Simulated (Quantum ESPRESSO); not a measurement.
Consider CaCuO3 (Pm-3m).

```
Cu Ca O
1.0
     3.80364    3.80364    0.00000
     0.00000    3.80364    3.80364
     3.80364    0.00000    3.80364
Cu Ca O
2 2 6
Direct
  0.00000 0.00000 0.00000
  0.50000 0.50000 0.50000
  0.25000 0.25000 0.25000
  0.75000 0.75000 0.75000
  0.75000 0.25000 0.25000
  0.25000 0.75000 0.75000
  0.25000 0.25000 0.75000
  0.75000 0.75000 0.25000
  0.25000 0.75000 0.25000
  0.75000 0.25000 0.75000
```

Absorber: atom 1, with 6 O at 1.90 Å (octahedral, site symmetry m-3m). Method: Quantum ESPRESSO XSpectra, PBEsol, excited-electron core hole (neutral cell), 10-atom cell with 5.4 Å between holes, 6×6×6 k points, dipole transitions, Lorentzian half width 0.78 eV up to 4 eV, rising linearly to 1.75 eV at 25 eV (not a setting of the program: the run's 0.4 eV curve was folded afterwards with a further Lorentzian).

**Question.** Predict the near-edge structure at the Cu K edge.

Main maxima up to 30 eV above the zero (height): 0.8 eV (0.23), 15.5 eV (3.07), 22.6 eV (2.05) and 29.9 eV (1.58). A K edge sees empty p states on the absorber. The total-energy difference is 9005.17 eV. One term is added: -29.93 eV, since the hole is spin-paired here and a spin-polarised one costs that much less in the free atom (computed apart). The photon energy is then 8975.24 eV. The tabulated edge of the element is 8979 eV. The functional leaves an error in such absolute values: in the free atom PBEsol prices this hole 8.5 eV below PBE (computed apart), and PBE is itself good to a few eV.

The Cu K spectrum (energy from the energy zero of the input (xe0, at the border of filled and empty states); intensity scaled to a mean of 1 over the first 20 eV; folded afterwards to Lorentzian half width 0.78 eV up to 4 eV, rising linearly to 1.75 eV at 25 eV; the points at xe0, where the cut of filled states can leave a spike, are interpolated):

```tsv
E (eV)	intensity
-2.0	0.06
-1.4	0.08
-0.8	0.10
-0.2	0.14
0.4	0.21
1.0	0.23
1.6	0.18
2.2	0.14
2.8	0.12
3.4	0.11
4.0	0.12
4.6	0.13
5.2	0.14
5.8	0.16
6.4	0.18
7.0	0.21
7.6	0.24
8.2	0.27
8.8	0.33
9.4	0.40
10.0	0.51
10.6	0.66
11.2	0.86
11.8	1.07
12.4	1.30
13.0	1.56
13.6	1.88
14.2	2.33
14.8	2.83
15.4	3.07
16.0	2.90
16.6	2.57
17.2	2.22
17.8	1.87
18.4	1.59
19.0	1.42
19.6	1.37
20.2	1.43
20.8	1.60
21.4	1.81
22.0	1.99
22.6	2.05
23.2	1.96
23.8	1.76
24.4	1.55
25.0	1.40
25.6	1.35
26.2	1.38
26.8	1.45
27.4	1.52
28.0	1.56
28.6	1.57
29.2	1.57
29.8	1.58
30.4	1.57
31.0	1.50
31.6	1.36
```

The unit cell's mesh shows no gap over 0.35 eV. That is right for a metallic compound; for a small-gap or correlated insulator it would be the fault of the functional or of the assumed magnetic order, and the hole would be screened too well. Quadrupole 1s→3d transitions, which feed the pre-edge, are not in the dipole spectrum. The starting moments shrank to 0.00 μB or less, so this is hardly a magnetic state. The holes are only 5.4 Å apart, so the shape is probably not converged with cell size; no larger cell was run here. Lifetime broadening is put in by hand, and intensities beyond about 20 eV depend on it and on the partial waves. The structure is a computed Materials Project entry and may be a hypothetical form.

Measured cost of this study's runs, whether or not they are used above (CaCuO3, 10 atoms, k-mesh 6×6×6, cutoff 60 Ry), all on 4 MPI ranks of Arm Neoverse V2, shared host:

| program | run | level | core hole | wall time |
| --- | --- | --- | --- | --- |
| Quantum ESPRESSO's pw.x | SCF | PBEsol, spin-polarised | – | 2.9 min |
| Quantum ESPRESSO's pw.x | SCF | PBEsol, spin-polarised | XCH | 2.6 min |
| Quantum ESPRESSO's xspectra.x | absorption spectrum | PBEsol | XCH | 5.4 min |

Each time is that of one step. Some steps read the files of earlier runs, which need not all be listed here.

[Banner, clock and machine lines of the logs are left out without a mark of their own.]

[Logs are printed without paths, hosts, clocks, repeated set-up lines and the standing remarks that a program may print on its own settings, such as how far it seeks lower states.]

[Hosts, paths, dates, database ids (printed as entryN), source tags and the programs' standing remarks are cut or masked in the printed files.]

[Lists of maxima count a maximum above −3 eV only where it reaches 4 % of the highest in the window and stands out from its surroundings by 2 % of it (1.5 % where it reaches 55 %); shoulders and weaker maxima are passed over, and of the rest the first, up to two pre-edge ones and the few strongest are named.]

[This study's Quantum ESPRESSO runs used version 7.5.]
